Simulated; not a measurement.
This concerns the energy of one form of Ga over another. The value is E(A) − E(B), in meV per atom.

A: Ga (I4/mmm), 1 atom in the cell, strained: lattice held at the given values; this is a structure built by hand that this text hasn't matched to a measured one, k-point mesh 19×19×22 on the run's own vectors.
```
CELL_PARAMETERS angstrom
      3.06250     0.00000     0.00000
      0.22422     3.05428     0.00000
     -1.64336    -1.52714     2.08473
ATOMIC_POSITIONS crystal
  Ga 0.00000 0.00000 0.00000
```

B: Ga (Cmce), 4 atoms in the cell, k-point mesh 16×16×14 on the run's own vectors.
```
CELL_PARAMETERS angstrom
      2.25473    -3.81784     0.00000
      2.25473     3.81784     0.00000
      0.00000     0.00000     4.50795
ATOMIC_POSITIONS crystal
  Ga 0.34416 0.65584 0.41745
  Ga 0.84416 0.15584 0.08255
  Ga 0.65584 0.34416 0.58255
  Ga 0.15584 0.84416 0.91745
```

Computed with an electronic-structure code (plane waves, PAW), its PAW set soft_1, cutoff 420 eV, 500 eV for r2SCAN. The structures are at rest with PBE+D3(BJ), within the held lattices; other levels are single points on them. Neutral cells; Fermi-Dirac smearing of at most 0.10 eV in the solids, energies taken to zero width. The lattices are those relaxed with PBE+D3(BJ) or held as stated, so at other levels the solids can be strained, which adds to the spread. A dispersion term (D3(BJ), or D4 for r2SCAN) was computed beside these levels and is taken off wherever the name lacks it. Space groups of crystals are read within 0.01 Å. Nuclei at rest; no vibrational terms.

Problem. What value does r2SCAN give?

Solution. 160 meV/atom for A less B, so Ga (Cmce) (B) lies lower.

Problem. List the value at the remaining levels and say how far they part.

Solution. 
```json
[
 {"Method": "PBE", "value (meV/atom)": "18", "less r2SCAN": "-142"},
 {"Method": "PBE+D3(BJ)", "value (meV/atom)": "23", "less r2SCAN": "-137"},
 {"Method": "r2SCAN+D4", "value (meV/atom)": "161", "less r2SCAN": "1"}
]
```

The levels shown span 143 meV/atom, from PBE (18) to r2SCAN+D4 (161).

The program is an electronic-structure code.
